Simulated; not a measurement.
Input:

Input for the program:
```yaml
crystal:
  periodic: [false, false, false]
  atoms:
    - {symbol: N, position_ang: [0.00000000, 0.00000000, 0.00000000]}
    - {symbol: O, position_ang: [0.00000000, 0.00000000, 1.11537460]}
    - {symbol: O, position_ang: [-0.00000000, -0.00000000, -1.11537460]}
basis:
  gaussian:
    orbitals: aug-cc-pVDZ
total_charge: 1
magnetization: {spin_polarized: false}
correlation: {method: ccsd_t, electrons: outside_noble_gas}
output: {forces: true}
```

Task: Predict the final energy.

Result: -204.30464 Eh (CCSD(T)/aug-cc-pVDZ). The basis has 69 functions.

It need not be the lowest isomer of its formula.
